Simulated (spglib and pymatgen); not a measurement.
Space group Pmmn, origin choice 1 (No. 59); a = 5.5433 Å, b = 15.3801 Å, c = 11.5974 Å, α = β = γ = 90.00°

```
atom  site  symmetry       x       y       z
----  ----  --------  ------  ------  ------
K       4e       m..  0.0000  0.1317  0.0611
K       4e       m..  0.0000  0.2682  0.6860
K       2a       mm2  0.0000  0.0000  0.3907
K       2a       mm2  0.0000  0.0000  0.7457
Zn      2b       mm2  0.0000  0.5000  0.0394
Bi      4e       m..  0.0000  0.3528  0.1699
Bi      4e       m..  0.0000  0.4013  0.4184
Bi      2b       mm2  0.5000  0.0000  0.1909
```

Problem. List the strongest reflections for neutron radiation (λ = 1.5401 Å).

Solution. Simulated powder pattern, neutron, λ = 1.5401 Å (kinematic, ideal powder, no thermal factors, coherent scattering alone; the 30 strongest lines at most, above 1 %, up to 2θ = 90°):

| 2θ (°) | d (Å) | I/Imax (%) | hkl |
|---|---|---|---|
| 9.54 | 9.260 | 22 | (011) |
| 11.49 | 7.690 | 26 | (020) |
| 16.98 | 5.215 | 80 | (110) |
| 18.90 | 4.689 | 26 | (031) |
| 24.84 | 3.580 | 22 | (131) |
| 25.03 | 3.553 | 45 | (122) |
| 28.11 | 3.171 | 66 | (103) |
| 28.71 | 3.106 | 24 | (113) |
| 29.26 | 3.048 | 100 | (141) |
| 30.46 | 2.931 | 21 | (123) |
| 32.26 | 2.772 | 80 | (200) |
| 34.18 | 2.620 | 45 | (151) |
| 35.53 | 2.524 | 48 | (034) |
| 35.84 | 2.503 | 21 | (061) |
| 42.26 | 2.136 | 27 | (144)+(063) |
| 42.61 | 2.119 | 25 | (115) |
| 42.81 | 2.110 | 19 | (054) |
| 48.74 | 1.866 | 54 | (234) |
| 48.98 | 1.858 | 24 | (261) |
| 50.48 | 1.806 | 25 | (173) |
| 54.55 | 1.681 | 19 | (235) |
| 54.61 | 1.679 | 25 | (254) |
| 55.02 | 1.667 | 20 | (303) |
| 55.69 | 1.649 | 32 | (341) |
| 58.35 | 1.580 | 23 | (280) |
| 64.86 | 1.436 | 31 | (1 10 2) |
| 66.53 | 1.404 | 23 | (176) |
| 67.51 | 1.386 | 23 | (400) |
| 78.68 | 1.215 | 27 | (434) |
| 83.34 | 1.158 | 37 | (3 10 2)+(454) |

Coordinates from mp-1190467 of the Materials Project (computed, not measured). Worked out with spglib and pymatgen to 0.01 Å.
